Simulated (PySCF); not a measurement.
p-xylylene (C8H8), singlet, geometry from GFN2-xTB; DF-PBE0/STO-3G in PySCF.

PySCF was given this input:
```python
from pyscf import gto, scf, dft

mol = gto.M(
    atom='''
C    -2.78045275    0.04305073   -0.02230779
C    -1.43446936    0.02221040   -0.01150886
C    -0.69142123   -1.12919981    0.45459980
C     0.64875149   -1.14995017    0.46535211
C     1.43446936   -0.02221040    0.01150886
C     2.78045275   -0.04305073    0.02230779
C     0.69142123    1.12919981   -0.45459980
C    -0.64875149    1.14995017   -0.46535211
H    -3.36033028   -0.79828724    0.31628819
H    -3.32850064    0.90185278   -0.36995321
H    -1.26177444   -1.98121579    0.79752308
H     1.18688088   -2.01912919    0.81716883
H     3.36033028    0.79828724   -0.31628819
H     3.32850064   -0.90185278    0.36995321
H     1.26177444    1.98121579   -0.79752308
H    -1.18688088    2.01912919   -0.81716883
''',
    basis='sto-3g',
    verbose=4,
)

mf = dft.RKS(mol)
mf.xc = 'pbe0'
mf = mf.density_fit(auxbasis='def2-universal-jkfit')
mf.kernel()
```

Output, abridged:

```
PySCF version 2.14.0

[INPUT] verbose = 4
[INPUT] num. atoms = 16
[INPUT] num. electrons = 56
[INPUT] charge = 0
[INPUT] spin (= nelec alpha-beta = 2S) = 0
[INPUT] symmetry False subgroup None
[INPUT] Mole.unit = angstrom
[INPUT] Symbol           X                Y                Z      unit          X                Y                Z       unit  Magmom
[INPUT]  1 C     -2.780452750000   0.043050730000  -0.022307790000 AA   -5.254294199794   0.081354089163  -0.042155613544 Bohr   0.0
[INPUT]  2 C     -1.434469360000   0.022210400000  -0.011508860000 AA   -2.710754224480   0.041971573117  -0.021748593406 Bohr   0.0
[INPUT]  3 C     -0.691421230000  -1.129199810000   0.454599800000 AA   -1.306596761410  -2.133878380811   0.859069118282 Bohr   0.0
[INPUT]  4 C      0.648751490000  -1.149950170000   0.465352110000 AA    1.225962639004  -2.173090878197   0.879388039388 Bohr   0.0
[INPUT]  5 C      1.434469360000  -0.022210400000   0.011508860000 AA    2.710754224480  -0.041971573117   0.021748593406 Bohr   0.0
[INPUT]  6 C      2.780452750000  -0.043050730000   0.022307790000 AA    5.254294199794  -0.081354089163   0.042155613544 Bohr   0.0
[INPUT]  7 C      0.691421230000   1.129199810000  -0.454599800000 AA    1.306596761410   2.133878380811  -0.859069118282 Bohr   0.0
[INPUT]  8 C     -0.648751490000   1.149950170000  -0.465352110000 AA   -1.225962639004   2.173090878197  -0.879388039388 Bohr   0.0
[INPUT]  9 H     -3.360330280000  -0.798287240000   0.316288190000 AA   -6.350103917283  -1.508544252335   0.597698055534 Bohr   0.0
[INPUT] 10 H     -3.328500640000   0.901852780000  -0.369953210000 AA   -6.289954615040   1.704254758878  -0.699110245804 Bohr   0.0
[INPUT] 11 H     -1.261774440000  -1.981215790000   0.797523080000 AA   -2.384408122576  -3.743955236764   1.507100199220 Bohr   0.0
[INPUT] 12 H      1.186880880000  -2.019129190000   0.817168830000 AA    2.242879805683  -3.815601179215   1.544225286231 Bohr   0.0
[INPUT] 13 H      3.360330280000   0.798287240000  -0.316288190000 AA    6.350103917283   1.508544252335  -0.597698055534 Bohr   0.0
[INPUT] 14 H      3.328500640000  -0.901852780000   0.369953210000 AA    6.289954615040  -1.704254758878   0.699110245804 Bohr   0.0
[INPUT] 15 H      1.261774440000   1.981215790000  -0.797523080000 AA    2.384408122576   3.743955236764  -1.507100199220 Bohr   0.0
[INPUT] 16 H     -1.186880880000   2.019129190000  -0.817168830000 AA   -2.242879805683   3.815601179215  -1.544225286231 Bohr   0.0

nuclear repulsion = 323.574489246084
number of shells = 32
number of NR pGTOs = 144
number of NR cGTOs = 48
basis = sto-3g
ecp = {}

******** <class 'pyscf.df.df_jk.DFRKS'> ********
method = DFRKS
initial guess = minao
damping factor = 0
level_shift factor = 0
DIIS = <class 'pyscf.scf.diis.CDIIS'>
diis_start_cycle = 1
diis_space = 8
diis_damp = 0
SCF conv_tol = 1e-09
SCF conv_tol_grad = None
SCF max_cycles = 50
direct_scf = False
XC library pyscf.dft.libxc version 7.1.2
    S. Lehtola, C. Steigemann, M. J. T. Oliveira, and M. A. L. Marques,  SoftwareX 7, 1–5 (2018)
XC functionals = pbe0
    C. Adamo and V. Barone,  J. Chem. Phys. 110, 6158 (1999)
    M. Ernzerhof and G. E. Scuseria,  J. Chem. Phys. 110, 5029 (1999)
radial grids:
    Treutler-Ahlrichs [JCP 102, 346 (1995); DOI:10.1063/1.469408] (M4) radial grids

becke partition: Becke, JCP 88, 2547 (1988); DOI:10.1063/1.454033
pruning grids: <function nwchem_prune>
grids dens level: 3
symmetrized grids: False
atomic radii adjust function: <function treutler_atomic_radii_adjust>
small_rho_cutoff = 0
Set gradient conv threshold to 3.16228e-05
Initial guess from minao.
tot grids = 191408
******** <class 'pyscf.df.df.DF'> ********
auxbasis = def2-universal-jkfit
init E= -306.99876713152
  HOMO = -0.198495155881601  LUMO = -0.0806578217886864  gap/eV = 3.20652
cycle= 1 E= -305.4715143127  delta_E= 1.53  |g|= 0.176  |ddm|=  5.6
  HOMO = -0.120559561730797  LUMO = 0.0439095890018926  gap/eV = 4.47543
cycle= 2 E= -305.481753932579  delta_E= -0.0102  |g|= 0.0765  |ddm|= 0.43
  HOMO = -0.142356454715347  LUMO = 0.0226809769028703  gap/eV = 4.49090
cycle= 3 E= -305.483753175953  delta_E= -0.002  |g|= 0.015  |ddm|= 0.128
  HOMO = -0.141296473461518  LUMO = 0.0242319515342717  gap/eV = 4.50426
cycle= 4 E= -305.483760364168  delta_E= -7.19e-06  |g|= 0.0142  |ddm|= 0.0344
  HOMO = -0.141052760048035  LUMO = 0.02458563521998  gap/eV = 4.50725
cycle= 5 E= -305.483823630528  delta_E= -6.33e-05  |g|= 0.00142  |ddm|= 0.0183
  HOMO = -0.140966759300245  LUMO = 0.0246978574694123  gap/eV = 4.50796
cycle= 6 E= -305.483824317475  delta_E= -6.87e-07  |g|= 0.000151  |ddm|= 0.0022
  HOMO = -0.140984365589596  LUMO = 0.0247024234076174  gap/eV = 4.50857
cycle= 7 E= -305.483824331668  delta_E= -1.42e-08  |g|= 1.49e-05  |ddm|= 0.00037
  HOMO = -0.14098560617941  LUMO = 0.024704288815009  gap/eV = 4.50865
cycle= 8 E= -305.483824331835  delta_E= -1.67e-10  |g|= 5.61e-07  |ddm|= 4.94e-05
  HOMO = -0.140985751507728  LUMO = 0.0247041971228271  gap/eV = 4.50865
Extra cycle  E= -305.483824331836  delta_E= -1.93e-12  |g|= 7.1e-07  |ddm|= 1.88e-06
converged SCF energy = -305.483824331836
```
